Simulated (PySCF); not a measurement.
Gas-phase reaction: HCN + 2 CH₄ ⇌ NH₃ + C₃H₆ (propylene)

Energies from PySCF, thermal terms from the rigid-rotor harmonic-oscillator model, ideal gas at 1 bar. 'Table' is the NASA 1993 thermochemical table (part measured, part estimated). 6-31G* has spherical d functions here. All species are closed-shell singlets.

PBE0/def2-TZVP gives ΔH°(298 K) = -25.9 kJ.

**Question.** What does HF/6-31G* give, and where does the table lie?

**Answer.** HF/6-31G*: 42.4 kJ. Table: -12.0 kJ.
